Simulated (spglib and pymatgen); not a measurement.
```yaml
crystal:
  lattice:
    - [-3.35660, 3.38727, 4.76614]
    - [3.35660, -3.38727, 4.76614]
    - [3.35660, 3.38727, -4.76614]
  atoms:
    - { symbol: Ni, position: [0.87541, 0.12541, 0.75000] }
    - { symbol: Ni, position: [0.12459, 0.87459, 0.25000] }
    - { symbol: Ni, position: [0.50000, 0.00000, 0.00000] }
    - { symbol: Ni, position: [0.50000, 0.50000, 0.50000] }
    - { symbol: Rh, position: [0.50000, 0.50000, 0.00000] }
    - { symbol: Rh, position: [0.00000, 0.50000, 0.50000] }
    - { symbol: S, position: [0.26076, 0.75136, 0.99060] }
    - { symbol: S, position: [0.73924, 0.24864, 0.00940] }
    - { symbol: S, position: [0.26076, 0.27016, 0.50940] }
    - { symbol: S, position: [0.73924, 0.72984, 0.49060] }
    - { symbol: S, position: [0.73085, 0.74697, 0.98388] }
    - { symbol: S, position: [0.26915, 0.25303, 0.01612] }
    - { symbol: S, position: [0.26309, 0.74697, 0.51612] }
    - { symbol: S, position: [0.73691, 0.25303, 0.48388] }
```

Give it as an XYZ file.


```xyz
14
Lattice="-3.3566 3.3873 4.7661 3.3566 -3.3873 4.7661 3.3566 3.3873 -4.7661" Properties=species:S:1:pos:R:3 pbc="T T T"
Ni     0.0000     5.0809     1.1954
Ni     3.3566    -1.6936     3.5707
Ni    -1.6783     1.6936     2.3831
Ni     1.6783     1.6936     2.3831
Rh     0.0000     0.0000     4.7661
Rh     3.3566     0.0000     0.0000
S      4.9718     1.6936     0.1026
S     -1.6152     1.6936     4.6636
S      1.7414     1.6936     0.1026
S      1.6152     1.6936     4.6636
S      3.3566     3.2781     2.3542
S      0.0000     0.1092     2.4120
S      3.3566     0.1092     2.3542
S      0.0000     3.2781     2.4120
```

The structure is the DFT-relaxed one (GGA, GGA+U or r2SCAN) of Materials Project entry mp-675691. Worked out with spglib and pymatgen to 0.01 Å.
